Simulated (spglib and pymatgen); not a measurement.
Simulated powder pattern, Fe Kα, λ = 1.93735 Å (kinematic, ideal powder, no thermal factors, no anomalous dispersion; the 14 strongest lines at most, above 1 %, up to 2θ = 90°):

| 2θ (°) | I/Imax (%) |
|---|---|
| 30.60 | 14 |
| 31.84 | 31 |
| 32.44 | 22 |
| 34.60 | 19 |
| 35.45 | 100 |
| 35.99 | 48 |
| 39.38 | 21 |
| 42.31 | 20 |
| 44.75 | 33 |
| 45.20 | 14 |
| 48.59 | 20 |
| 56.36 | 27 |
| 57.49 | 50 |
| 57.58 | 27 |

Question: Pick the candidate that matches the pattern.
(A) K2SnTe3, Cmce (No. 64), a = 23.2877 Å, b = 8.7388 Å, c = 8.7698 Å, α = β = γ = 90.00°
(B) Cs3SnTe3, C2/c (No. 15), a = 17.7655 Å, b = 14.6316 Å, c = 10.4553 Å, α = γ = 90.00°, β = 96.73°
(C) Mn2SnTe4, Pnma (No. 62), a = 13.8722 Å, b = 8.2049 Å, c = 7.3413 Å, α = β = γ = 90.00°
(D) Cs2Mn3Te4, Ibam (No. 72), a = 6.6335 Å, b = 13.0377 Å, c = 15.5477 Å, α = β = γ = 90.00°

Answer: C, Mn2SnTe4, Pnma (No. 62), a = 13.8722 Å, b = 8.2049 Å, c = 7.3413 Å, α = β = γ = 90.00°

Other candidates: K2SnTe3, DFT-relaxed, Materials Project mp-29835; Cs2Mn3Te4, DFT-relaxed, Materials Project mp-5927; Cs3SnTe3, DFT-relaxed, Materials Project mp-1193021.

Structure: Materials Project mp-1192988, relaxed with DFT. Worked out with spglib and pymatgen to 0.01 Å.
